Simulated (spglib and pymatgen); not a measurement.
Space group R-3m, hexagonal axes (No. 166); a = b = 5.321 Å, c = 26.586 Å, α = β = 90.00°, γ = 120.00°

| atom | site | symmetry | x | y | z |
|---|---|---|---|---|---|
| La | 6c | 3m | 0.0000 | 0.0000 | 0.1384 |
| La | 3a | -3m | 0.0000 | 0.0000 | 0.0000 |
| Rh | 18h | .m | 0.0015 | 0.5008 | 0.0809 |
| Rh | 6c | 3m | 0.0000 | 0.0000 | 0.3324 |
| Rh | 3b | -3m | 0.0000 | 0.0000 | 0.5000 |

**Question.** Decompose the zone-centre vibrations into irreducible representations and say which are IR or Raman active.

**Answer.** Point group -3m, 12 atoms in the primitive cell, 36 modes. Γ = 4A1g + A2g + 5Eg + A1u + 6A2u + 7Eu. Acoustic: A2u + Eu. IR active: 5A2u + 6Eu. Raman active: 4A1g + 5Eg. Silent: A2g + A1u. (Labels as in phonopy's character tables, standard setting.)…

**Question.** Which tensor components does the point group allow?

**Answer.** 
- Point group: -3m
- Centre of inversion: yes
- Chiral (Sohncke) group: no
- Spontaneous polarisation: forbidden
- Dielectric tensor: 2 independent; non-zero ε11, ε22, ε33
- Piezoelectric tensor: all zero
- Elastic tensor: 6 independent; non-zero C11, C12, C13, C14, C22, C23, C24, C33, C44, C55, C56, C66

(Cartesian frame: a along x, b in the xy plane; Voigt indices.)

Coordinates from mp-569100 of the Materials Project (computed, not measured). By spglib and pymatgen, symprec 0.01 Å.
